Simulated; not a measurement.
**Input and output of a self-consistent single point for BiB (P1, 2 atoms in the cell) (unnamed code)**

Method of the run: PBE (plane waves, PAW; the unnamed code).

This input was run:

Input for the unnamed code:
```yaml
crystal:
  lattice:
    - [0.000000, 2.592765, 2.592765]
    - [2.592765, 0.000000, 2.592765]
    - [2.592765, 2.592765, 0.000000]
  atoms:
    - { symbol: Bi, position: [0.007048, -0.003282, -0.002744] }
    - { symbol: B, position: [0.492952, 0.503282, 0.502744] }
kpoints:
  mp_grid: { grid: [7, 7, 7] }
hamiltonian:
  xc: pbe
  pseudopotentials: { kind: paw }
scf:
  occupations: { method: methfessel_paxton, width: 0.01 Ry }
output:
  forces: true
  eigenvalues: true
  stress: true
```

Log, with long lists cut:

```
WARN basis.ecutwfc = 420 eV, the default
WARN dft: RAYON_NUM_THREADS=1 ignored (pool sized by the plan → 1); use --threads N
Pseudopotentials: kind: paw
Pseudopotential: Bi, paw, valence charge 15
Pseudopotential: B, paw, valence charge 3
Crystal: 2 atoms, lattice volume = 34.859 Å³
Basis set: ecut = 420 eV, 701 PW (Γ), exchange–correlation on 50×50×50 points (8 copies of the dense FFT grid, shifted against one another)
Bands: 13, of which v1, the nominal top of the filled ones, is band 9 counted from 1 (8 counted from 0)
Symmetry: 1 space group operations
Space group: P1 (ITA 1), of the structure as read, at distance tolerance 3.3e-5 Å
k-points: 172 of 343 (time reversal used)
Initial density: superposition of atomic densities (neutral atoms: chi_scale 0, normalization atom), corrected by the library's trained network
Initial wavefunctions: pseudopotential atomic-orbital guess
Eigensolver: davidson
Functional: x = pbe(κ = 0.804, μ = 0.2195149727645171), c = pbe(β = 0.06672455060314922)
SCF iter   1: F=—  HF=-12550.041841 eV  |F-HF|=—  |Δ(HF+E_count)|=         —  Δρ=1.15e-3  dr2=5.23e-4  ethr=1.77e-3  ⟨swp⟩=5.0  Hψ=10901  notcnv=0
all-band conjugate gradients solve this SCF's bands
preconditioner: auto → Kerker (q_TF=auto, 2.444 Å⁻¹)
SCF iter   2: F=—  HF=-12550.041303 eV  |F-HF|=—  |Δ(HF+E_count)|=   5.38e-4  S|Δr|=    0.00e0  Δρ=7.10e-4  dr2=2.05e-4  ethr=2.91e-6  ⟨swp⟩=2.2  Hψ=5225  notcnv=0
SCF iter   3: F=—  HF=-12550.041385 eV  |F-HF|=—  |Δ(HF+E_count)|=   8.14e-5  S|Δr|=    0.00e0  Δρ=3.30e-4  dr2=4.17e-5  ethr=1.14e-6  ⟨swp⟩=2.5  Hψ=3899  notcnv=0
SCF iter   4: F=—  HF=-12550.041402 eV  |F-HF|=—  |Δ(HF+E_count)|=   1.71e-5  S|Δr|=    0.00e0  Δρ=1.63e-4  dr2=6.05e-6  ethr=2.32e-7  ⟨swp⟩=2.3  Hψ=2759  notcnv=0
SCF iter   5: F=—  HF=-12550.041401 eV  |F-HF|=—  |Δ(HF+E_count)|=   7.57e-7  S|Δr|=    0.00e0  Δρ=2.19e-5  dr2=1.03e-7  ethr=3.36e-8  ⟨swp⟩=2.0  Hψ=3737  notcnv=0
SCF iter   6: F=-12550.041401 eV  HF=-12550.041401 eV  |F-HF|=3.62e-9  |Δ(HF+E_count)|=   1.45e-8  S|Δr|=    0.00e0  Δρ=6.36e-6  dr2=9.24e-9  ethr=5.56e-10  ⟨swp⟩=6.7  Hψ=10626  notcnv=0
SCF 1 converged in 6 iterations: F = -12550.041401 eV  dr2 = 9.24e-9
SCF converged after 6 iterations
Stability not checked (fill_not_monotonic)
Free energy (F): -12550.041401 eV
Harris-Foulkes:  -12550.041401 eV  (|F-HF|=3.62e-9)
Internal energy: -12550.038462 eV  (E = F + TS)
E sigma→0 (E₀):  -12550.040666 eV
Entropy (-TS):   -0.002939 eV (-1.469 meV/atom)
Fermi energy:    12.767243 eV
Step filling:    the computed levels leave a gap of 0.0001 eV = 0.0 smearing widths
--- Per-component energies (eV) ---
  E_band       = -43.053819
  E_kinetic    = 346.145116
  E_local      = -1347.860184  (includes V_loc(G=0)·N_el)
  E_nonlocal   = 574.874291
  E_hartree    = 427.409236
  E_xc         = -181.813331
  E_vxc        = -180.548839  (∫ρ·V_xc dr)
  E_paw        = -10743.088464  (= ΣΔE_a)
  E_vpaw       = -290.484997  (= ΣTr[D̂ρ^β])
  E_aug_tail   = -0.000433  (compensation charges beyond the density's cutoff)
  E_ewald      = -1625.704695
  E_smearing   = -0.002939  (= −TS)
  E_closure    = -0.000000  (closes the sum)
  Σ components = -12550.041401   (vs F -12550.041401, Δ=0.00e0)
--- Forces (eV/Å), atoms counted from 1 ---
  atom   1  Bi     0.05668247    -0.03993226    -0.03482243
  atom   2  B     -0.05668902     0.03993699     0.03482656
  max |Σ_I F_I| component: 6.55e-6 eV/Å
--- Stress (GPa, compression-positive) ---
        4.681187       0.024188       0.021031
        0.024188       4.631944      -0.014642
        0.021031      -0.014642       4.620254
  P = ⅓ Tr σ = 4.6445 GPa (46.445 kbar)
  The stress holds the Pulay correction. Without it, at fixed plane waves, as pw.x and ABINIT print it: P = 4.5575 GPa
--- Band table (eV; the first three rows and the last of 172) ---
  k-point 0: bands = ["-10.0494", "-10.0490", "-10.0490", "-10.0137", "-10.0137", "-1.6797", "12.7137", "12.7167", "12.7222", "13.3484", "19.6962", "19.7144", "19.7259"]
  k-point 1: bands = ["-10.0473", "-10.0418", "-10.0416", "-10.0129", "-10.0128", "-1.3494", "10.2535", "12.7945", "12.8019", "14.9099", "18.3139", "18.5248", "18.5381"]
  k-point 2: bands = ["-10.0520", "-10.0518", "-10.0443", "-9.9839", "-9.9836", "-0.3842", "7.2448", "13.0852", "13.0941", "15.5545", "16.6474", "16.6535", "16.9170"]
  k-point 171: bands = ["-10.0732", "-10.0502", "-10.0310", "-9.9636", "-9.9537", "1.5208", "4.6087", "10.9701", "12.6428", "13.8164", "16.3403", "17.0651", "18.8879"]
```

The run converged in 6 iterations.

The starting cell was generated: these elements placed on a structure prototype, without a prior relaxation; it need not be a known phase or ordering of this composition. Its atoms were displaced at random. Spin-orbit coupling is off. With a pressure of about 5 GPa the cell is away from its equilibrium volume at this level. The unnamed code's pressure includes its estimate of the finite-basis (Pulay) stress.
